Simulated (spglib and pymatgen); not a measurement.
# Ba(AgGe)2: one structure

Ba(AgGe)$_{2}$: tetragonal, a = 4.6435 Å, b = 4.6435 Å, c = 10.6945 Å, α = 90.00°, β = 90.00°, γ = 90.00°.

Task: Compute d for (1 3 -2) and (231) and their interplanar angle.

Result: d(1 3 -2) = 1.416 Å, d(231) = 1.279 Å, angle between normals 26.9°; both lie in the zone [9 -5 -3].

Task: Give the spacings of the planes (2 1 -1) and (221) and the angle between them.

Result: d(2 1 -1) = 2.039 Å, d(221) = 1.623 Å, angle between normals 26.9°; both lie in the zone [3 -4 2].

Task: Compute d for (232) and (3 -2 0) and their interplanar angle.

Result: d(232) = 1.252 Å, d(3 -2 0) = 1.288 Å, angle between normals 90.0°; both lie in the zone [4 6 -13].

Coordinates from mp-13910 of the Materials Project (computed, not measured). Worked out with spglib and pymatgen to 0.01 Å.
